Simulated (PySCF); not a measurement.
Metal–ligand bonds in Zn(NH2)1–Y. Isolated molecules, 0 K electronic values unless said otherwise. One relaxed conformer stands for each flexible species; it need not be the lowest. Multiplicities are imposed; where one is given, others were not computed. Strings in code marks are SMILES.

Method: B3LYP-D3(BJ)/def2-TZVP // TPSS-D3(BJ)/def2-SVP (PySCF). B3LYP has the VWN-RPA correlation part, as in Gaussian. 

| species | mean distance from the central atom to its bonded neighbours (Å) | coordination number | charge on the central atom (Mulliken) (e) |
|---|---|---|---|
| Y = F | 1.785 | 2 | 0.65 |
| Y = OH | 1.805 | 2 | 0.52 |
| Y = NH2 | 1.830 | 2 | 0.46 |
| free radical OH (`[OH]`) | – | – | – |
| free radical CH3 (`[CH3]`) | – | – | – |
| free radical N(CH3)2 | – | – | – |
